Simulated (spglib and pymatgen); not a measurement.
Consider the following.

```xyz
13
Lattice="-2.4869 4.3041 4.3157 2.4869 -4.3041 4.3157 2.4869 4.3041 -4.3157" Properties=species:S:1:pos:R:3 pbc="T T T"
Gd     0.0000     0.0000     0.0000
Al     0.0000     0.0000     5.6307
Al     0.0000     0.0000     3.0007
Al     0.0000     2.9197     0.0000
Al     0.0000     5.6884     0.0000
Al     2.4869     0.0000     1.7008
Al     0.0000     4.3041     2.6149
Fe     1.2434     2.1520     2.1578
Fe     1.2434     2.1520    -2.1578
Fe    -1.2434     2.1520     2.1578
Fe     1.2434    -2.1520     2.1578
Fe     0.0000     2.2469     4.3157
Fe     2.4869     2.0572     0.0000
```

Reduce this cell to its standard setting and name the space group.

Orthorhombic, point group mmm, Pearson symbol oI26; the primitive cell holds 13 atoms. Sites, in one of the equivalent choices of origin:

Space group Immm (No. 71); a = 4.974 Å, b = 8.608 Å, c = 8.631 Å, α = β = γ = 90.00°

```json
[
 {"atom": "Gd", "site": "2a", "symmetry": "mmm", "x": "0.0000", "y": "0.0000", "z": "0.0000"},
 {"atom": "Al", "site": "4i", "symmetry": "mm2", "x": "0.0000", "y": "0.0000", "z": "0.3476"},
 {"atom": "Al", "site": "4g", "symmetry": "m2m", "x": "0.0000", "y": "0.3392", "z": "0.0000"},
 {"atom": "Al", "site": "4j", "symmetry": "mm2", "x": "0.5000", "y": "0.0000", "z": "0.1971"},
 {"atom": "Fe", "site": "8k", "symmetry": "-1", "x": "0.2500", "y": "0.2500", "z": "0.2500"},
 {"atom": "Fe", "site": "4h", "symmetry": "m2m", "x": "0.5000", "y": "0.2390", "z": "0.0000"}
]
```

Coordinates from mp-1224928 of the Materials Project (computed, not measured). (spglib and pymatgen; tolerance 0.01 Å.)
